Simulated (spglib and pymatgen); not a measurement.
Space group P2₁/c (No. 14); a = 5.493 Å, b = 4.789 Å, c = 5.542 Å, α = γ = 90.00°, β = 118.51°

| atom | site | symmetry | x | y | z |
|---|---|---|---|---|---|
| Tc | 4e | 1 | 0.2350 | 0.5053 | 0.2199 |
| O | 4e | 1 | 0.1084 | 0.2113 | 0.3778 |
| O | 4e | 1 | 0.3953 | 0.8089 | 0.0904 |

### Question
List all atoms of the conventional cell.

### Answer
12 atoms, in fractional coordinates:

```csv
atom,x,y,z
Tc,0.2350,0.5053,0.2199
Tc,0.2350,0.9947,0.7199
Tc,0.7650,0.0053,0.2801
Tc,0.7650,0.4947,0.7801
O,0.1084,0.2113,0.3778
O,0.1084,0.2887,0.8778
O,0.8916,0.7113,0.1222
O,0.8916,0.7887,0.6222
O,0.3953,0.6911,0.5904
O,0.3953,0.8089,0.0904
O,0.6047,0.1911,0.9096
O,0.6047,0.3089,0.4096
```

Structure: Materials Project mp-33137, relaxed with DFT. Worked out with spglib and pymatgen to 0.01 Å.
